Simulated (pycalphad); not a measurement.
Effect of Ti content in Mo-Ti

Source of the numbers: pycalphad with the COST 507 light-alloy database (1999); pressure 1 atm. These are 1990s assessments: newer ones move some temperatures and phases. Amounts are mole fractions of atoms. Kinetics are ignored, which matters at the lower temperatures.

Problem. One of these alloys has its liquidus at 2782 K, its solidus at 2718 K, and holds bcc 1.00 at 1300 K. Which?
A. Mo-15.49Ti (at.%)
B. Mo-11.62Ti (at.%)
C. Mo-30.98Ti (at.%)
D. Mo-3.87Ti (at.%)

Solution. A, Mo-15.49Ti (at.%). The others: Mo-3.87Ti (at.%), liquidus 2869, solidus 2853; Mo-11.62Ti (at.%), liquidus 2812, solidus 2763; Mo-30.98Ti (at.%), liquidus 2652, solidus 2534
